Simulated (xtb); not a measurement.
C2H10Ge2Si2, singlet, at a GFN2-xTB geometry, atoms displaced at random by about 0.02 Å a coordinate. Base run: GFN1-xTB (xtb).

The xtb input:
```
$ xtb mol.xyz --gfn 1 --opt --json

# file mol.xyz
16

C      4.87512712     1.86426707     0.41655499
C      3.81067717     1.35489068     0.65715213
Si     2.17164983     0.62752943     1.01430964
Si     1.37923366    -0.50245159    -0.86217958
Ge    -0.84841324    -1.12080863    -0.55210740
Ge    -2.42016190     0.41557810     0.27357456
H      5.91264161     2.25896657     0.20404996
H      2.34176184    -0.28428414     2.16698769
H      1.32889482     1.76218631     1.40186880
H      2.14976627    -1.68446318    -1.18038138
H      1.43246552     0.35150319    -2.07369067
H     -1.50879704    -1.77734938    -1.79189302
H     -0.95592033    -2.33603298     0.36852245
H     -3.83391868    -0.01189854     0.40892349
H     -2.50084910     1.67581449    -0.53277287
H     -2.05408897     0.94323361     1.63618954
```

Variants of this job, named by their change:

```csv
change,ΔE vs base (kcal/mol),optimiser steps
base,0.000,13
engine = inertial,0.075,-
alpb = benzene,-6.73,13
opt level = loose,0.076,5
opt level = vtight,-0.088,128
alpb = methanol,-6.29,13
opt level = lax,0.024,8
opt level = extreme,-0.143,248
opt level = tight,-0.005,18
opt level = crude,0.101,4
```
